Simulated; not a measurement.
System: Be₃ (cation, charge +1), lowest doublet found (which spin is the ground state isn't settled by this scan): linear chain of 3 equally spaced Be atoms, symmetric stretch. Scanned: Be-Be spacing.

Levels of theory: UKS-PBE/cc-pVTZ = unrestricted PBE/cc-pVTZ; UKS-PBE0/cc-pVTZ = unrestricted PBE0/cc-pVTZ; FCI/cc-pVTZ = full CI/cc-pVTZ, frozen core run with an electronic-structure code.

Energies relative to the lowest point of each profile, in kcal/mol; the last columns give the error against full CI:

| r / Å | UKS-PBE/cc-pVTZ | UKS-PBE0/cc-pVTZ | FCI/cc-pVTZ | UKS-PBE/cc-pVTZ − FCI/cc-pVTZ | UKS-PBE0/cc-pVTZ − FCI/cc-pVTZ |
|---|---|---|---|---|---|
| 2.05 | 2.2 | 2.6 | 3.7 | -1.5 | -1.1 |
| 2.20 | 0.0 | 0.0 | 0.0 | 0.0 | 0.0 |
| 2.35 | 2.9 | 2.5 | 1.5 | 1.4 | 1.1 |
| 2.53 | 9.9 | 9.2 | 7.0 | 2.8 | 2.2 |
| 2.75 | 20.3 | 19.4 | 16.2 | 4.0 | 3.1 |
| 3.01 | 32.2 | 31.3 | 27.5 | 4.6 | 3.8 |
| 3.30 | 43.1 | 42.8 | 38.9 | 4.3 | 3.9 |
| 3.74 | 54.3 | 55.4 | 52.3 | 2.0 | 3.1 |
| 4.18 | 59.9 | 62.6 | 61.5 | -1.6 | 1.0 |
| 4.84 | 62.7 | 66.9 | 69.8 | -7.1 | -2.9 |
| 5.50 | 62.7 | 67.8 | 73.9 | -11.2 | -6.1 |
| 6.38 | 61.6 | 67.4 | 76.2 | -14.7 | -8.9 |
| 7.48 | 59.9 | 66.3 | 77.3 | -17.3 | -11.0 |

UKS-PBE/cc-pVTZ is furthest from FCI/cc-pVTZ at 7.48 (-17.3 kcal/mol, below); its mean absolute error over the points is 5.6 kcal/mol.

UKS-PBE0/cc-pVTZ is furthest from FCI/cc-pVTZ at 7.48 (-11.0 kcal/mol, below); its mean absolute error over the points is 3.7 kcal/mol.

The scan ran from 1.54 to 7.48; beyond the range shown the relaxed coordinates jump or full CI changes its symmetry label. The unrestricted determinant behind UKS-PBE0/cc-pVTZ is spin-contaminated on part of the scan (<S²> up to 0.9, against 0.75 for the pure state).
